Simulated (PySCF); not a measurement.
Gas-phase reaction: 2 Si2H5 + 2 SiH + 3 Cl2 ⇌ 6 SiH2Cl

Energies from PySCF, thermal terms from the rigid-rotor harmonic-oscillator model, ideal gas at 1 bar. † marks an energy on the PBE0/def2-TZVP geometry and frequencies; other levels use their own. MP2 and CCSD(T) freeze the core. 6-31G* has spherical d functions here. Open shells (unrestricted): Si2H5 (multiplicity 2), SiH (multiplicity 2, electronic degeneracy 4), SiH2Cl (multiplicity 2); the rest are closed-shell singlets. Spin-orbit splitting is ignored; it lowers the true energy and changes the entropy of SiH. B3LYP is the form with VWN-RPA correlation. Si2H5, SiH2Cl: computed as isolated molecules; such fragments, hydroxides, amides, oligomers or adducts are transient or little studied in the gas. MP2 isn't extrapolated to the basis-set limit; its ΔH°(298 K) is -1106.2 kJ in def2-SVP and -1119.7 kJ in def2-TZVPP. CCSD(T) isn't extrapolated to the basis-set limit; its ΔH°(298 K) is -1010.3 kJ in def2-SVP and -1019.1 kJ in def2-TZVPP. The harmonic model lacks anharmonicity and excited electronic states, which grow with temperature; levels with a mode under 35 cm⁻¹ are left out. Internal rotation in Si2H5 is treated as a harmonic vibration of one conformer, which makes the entropy rough.

```json
[
 {"level": "B3LYP/6-31G*", "ΔE electronic, kJ": "-1021", "ΔH°(298 K), kJ": "-1011", "ΔS°(298 K), J/K": "-77", "ΔG°(600 K), kJ": "-962"},
 {"level": "B3LYP/def2-TZVP†", "ΔE electronic, kJ": "-1027", "ΔH°(298 K), kJ": "-1017", "ΔS°(298 K), J/K": "-76", "ΔG°(600 K), kJ": "-969"},
 {"level": "CCSD(T)/def2-SVP†", "ΔE electronic, kJ": "-1021", "ΔH°(298 K), kJ": "-1010", "ΔS°(298 K), J/K": "-76", "ΔG°(600 K), kJ": "-962"},
 {"level": "MP2/def2-TZVPP†", "ΔE electronic, kJ": "-1130", "ΔH°(298 K), kJ": "-1120", "ΔS°(298 K), J/K": "-76", "ΔG°(600 K), kJ": "-1071"},
 {"level": "PBE/def2-SVP", "ΔE electronic, kJ": "-1031", "ΔH°(298 K), kJ": "-1021", "ΔS°(298 K), J/K": "-80", "ΔG°(600 K), kJ": "-971"},
 {"level": "PBE/def2-TZVP†", "ΔE electronic, kJ": "-1019", "ΔH°(298 K), kJ": "-1008", "ΔS°(298 K), J/K": "-76", "ΔG°(600 K), kJ": "-960"},
 {"level": "PBE0/def2-QZVP†", "ΔE electronic, kJ": "-1062", "ΔH°(298 K), kJ": "-1052", "ΔS°(298 K), J/K": "-76", "ΔG°(600 K), kJ": "-1003"},
 {"level": "PBE0/def2-SVP†", "ΔE electronic, kJ": "-1079", "ΔH°(298 K), kJ": "-1068", "ΔS°(298 K), J/K": "-76", "ΔG°(600 K), kJ": "-1020"},
 {"level": "PBE0/def2-TZVP", "ΔE electronic, kJ": "-1063", "ΔH°(298 K), kJ": "-1053", "ΔS°(298 K), J/K": "-76", "ΔG°(600 K), kJ": "-1005"},
 {"level": "r2SCAN/def2-TZVP†", "ΔE electronic, kJ": "-1127", "ΔH°(298 K), kJ": "-1117", "ΔS°(298 K), J/K": "-76", "ΔG°(600 K), kJ": "-1069"}
]
```
ΔH° is lowest at MP2/def2-TZVPP† and highest at PBE/def2-TZVP†. No reference value is set beside these.
